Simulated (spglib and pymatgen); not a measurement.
The cell below is in an arbitrary setting: basis, origin, orientation and order of atoms are not standard.

```
CELL_PARAMETERS angstrom
     -5.01726     3.25969     2.19851
      3.39397     3.24538     2.93358
     10.95663    -2.71467    -4.44769
ATOMIC_POSITIONS crystal
  B  0.23310 0.68250 0.99174
  B  0.50030 0.04890 0.25894
  Ba 0.86670 0.36570 0.62534
  Rh 0.36670 0.11570 0.62534
  Rh 0.36670 0.61570 0.62534
```

Q: What is the symmetry of this crystal? Give space group, standard cell and sites.

A: Tetragonal, point group 4/mmm, Pearson symbol tI10; the primitive cell holds 5 atoms. Sites, in one of the equivalent choices of origin:

Space group I4/mmm (No. 139); a = b = 3.915 Å, c = 11.483 Å, α = β = γ = 90.00°

| atom | site | symmetry | x | y | z |
|---|---|---|---|---|---|
| Ba | 2a | 4/mmm | 0.0000 | 0.0000 | 0.0000 |
| B | 4e | 4mm | 0.0000 | 0.0000 | 0.3168 |
| Rh | 4d | -4m2 | 0.0000 | 0.5000 | 0.2500 |

Structure: Materials Project mp-7349, relaxed with DFT. Worked out with spglib and pymatgen to 0.01 Å.
